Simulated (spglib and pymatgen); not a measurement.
A powder of Ni(RhS$_{2}$)$_{2}$ is cubic.

Simulated powder pattern, Cu Kα1, λ = 1.54056 Å (kinematic, ideal powder, no thermal factors, no anomalous dispersion; the 18 strongest lines at most, above 1 %, up to 2θ = 90°):

```csv
2θ (°),I/Imax (%)
15.75,33
25.86,15
30.43,100
31.81,8.4
36.90,50
40.35,4.9
45.61,5.8
48.55,39
53.18,70
55.82,6.6
62.51,12
63.31,4.1
66.48,11
68.81,3.7
72.61,2.8
74.85,19
78.54,11
86.50,12
```

Assign Miller indices and find the cell.

With 1/d² = (h² + k² + l²)/a², the values of sin²θ stand in the ratios 3 : 8 : 11 : 12 : 16 : 19 : 24 : 27 : 32 : 35 : 43 : 44 : 48 : 51 : 56 : 59 : 64 : 75. Centring F, a = 9.736 Å, b = 9.736 Å, c = 9.736 Å, α = 90.00°, β = 90.00°, γ = 90.00°. Lines: 15.75° (111), 25.86° (220), 30.43° (311), 31.81° (222), 36.90° (400), 40.35° (331), 45.61° (422), 48.55° (511)+(333), 53.18° (440), 55.82° (531), 62.51° (533), 63.31° (622), 66.48° (444), 68.81° (551)+(711), 72.61° (642), 74.85° (731)+(553), 78.54° (800), 86.50° (751)+(555). The structure behind the pattern has space group Fd-3m, origin choice 1 (No. 227); the lines alone need not fix it.

Structure: Materials Project mp-1104381, relaxed with DFT. Worked out with spglib and pymatgen to 0.01 Å.
